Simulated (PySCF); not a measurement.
Gas-phase reaction: B(CH3)3 → BH2 + C3H7 (n-propyl)

Energies from PySCF, thermal terms from the rigid-rotor harmonic-oscillator model, ideal gas at 1 bar. † marks an energy on the PBE0/def2-TZVP geometry and frequencies; other levels use their own. 6-31G* has spherical d functions here. Open shells (unrestricted): BH2 (multiplicity 2), C3H7 (n-propyl) (multiplicity 2); the rest are closed-shell singlets. B3LYP is the form with VWN-RPA correlation.

```json
[
 {"level": "B3LYP/6-31G*", "ΔH°(298 K), kJ": "515"},
 {"level": "B3LYP/def2-TZVP†", "ΔH°(298 K), kJ": "(withheld)"},
 {"level": "HF/6-31G*", "ΔH°(298 K), kJ": "403"},
 {"level": "HF/def2-TZVP†", "ΔH°(298 K), kJ": "(withheld)"},
 {"level": "ωB97M-V/def2-TZVP†", "ΔH°(298 K), kJ": "551"}
]
```

Q: What belongs in the gaps?

A: 
- B3LYP/def2-TZVP†, ΔH°(298 K), kJ: 516
- HF/def2-TZVP†, ΔH°(298 K), kJ: 402
